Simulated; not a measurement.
Job for the program: R-CCSD(T)/cc-pVDZ on 1-butanol (SMILES CCCCO).

Input for the program:
```yaml
crystal:
  periodic: [false, false, false]
  atoms:
    - {symbol: C, position_ang: [2.08720128, 0.14568322, -0.26804593]}
    - {symbol: C, position_ang: [0.70277760, 0.43206157, 0.30549273]}
    - {symbol: C, position_ang: [-0.34109397, -0.59745860, -0.11948518]}
    - {symbol: C, position_ang: [-1.74177803, -0.30237813, 0.39924291]}
    - {symbol: O, position_ang: [-2.26786346, 0.93591388, -0.07329501]}
    - {symbol: H, position_ang: [2.81494106, 0.89211864, 0.05521468]}
    - {symbol: H, position_ang: [2.06882137, 0.15179926, -1.36082759]}
    - {symbol: H, position_ang: [2.45263343, -0.83443183, 0.04885408]}
    - {symbol: H, position_ang: [0.75426709, 0.45385152, 1.39903854]}
    - {symbol: H, position_ang: [0.36919673, 1.42534735, -0.00272403]}
    - {symbol: H, position_ang: [-0.04627152, -1.59284113, 0.23181426]}
    - {symbol: H, position_ang: [-0.37216171, -0.66102891, -1.21485144]}
    - {symbol: H, position_ang: [-2.41806174, -1.12802972, 0.14577129]}
    - {symbol: H, position_ang: [-1.72902546, -0.21136560, 1.48730034]}
    - {symbol: H, position_ang: [-2.33358269, 0.89075849, -1.03349964]}
basis:
  gaussian:
    orbitals: cc-pVDZ
magnetization: {spin_polarized: false}
correlation: {method: ccsd_t, electrons: outside_noble_gas}
scf: {lower_state_search: off}
```

Question: Predict the final total energy.

Answer: -233.0208 hartree (reference determinant -232.1673, T1 diagnostic 0.008).

Question: How many basis functions does it have, and what does it roughly cost on one machine?

Answer: 120 functions; very roughly 40 core-seconds.
